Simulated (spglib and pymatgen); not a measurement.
An unreduced description of a crystal follows.

```xyz
10
Lattice="-10.0703 -9.5035 0.8489 18.5049 19.1575 6.7487 18.3853 20.3686 1.4444" Properties=species:S:1:pos:R:3 pbc="T T T"
S     16.5325    18.4578     3.4786
S     12.5729    14.9797     2.7737
S     18.5725    19.5916     6.4832
S     14.6129    16.1136     5.7784
Se    10.5376    12.5339     5.0529
Zn    26.7745    28.9057     7.0290
Zn    10.3130    10.8850     3.2856
Zn    22.8160    25.4287     6.3244
Zn     2.3873     3.9232     1.8748
Zn     6.3502     7.4041     2.5802
```

### Question
Find the space group, the conventional cell and the occupied Wyckoff positions.

### Answer
Tetragonal, point group -42m, Pearson symbol tI20; the primitive cell holds 10 atoms. Sites, in one of the equivalent choices of origin:

Space group I-4m2 (No. 119); a = 3.848 Å, b = 3.848 Å, c = 27.206 Å, α = 90.00°, β = 90.00°, γ = 90.00°

```tsv
atom	site	symmetry	x	y	z
Zn	4e	2mm.	0.0000	0.0000	0.3044
Zn	4e	2mm.	0.0000	0.0000	0.0977
Zn	2b	-4m2	0.0000	0.0000	0.5000
Se	2d	-4m2	0.5000	0.0000	0.2500
S	4f	2mm.	0.0000	0.5000	0.1466
S	4f	2mm.	0.5000	0.0000	0.0488
```

The structure is the DFT-relaxed one (GGA, GGA+U or r2SCAN) of Materials Project entry mp-1215580. (spglib and pymatgen; tolerance 0.01 Å.)
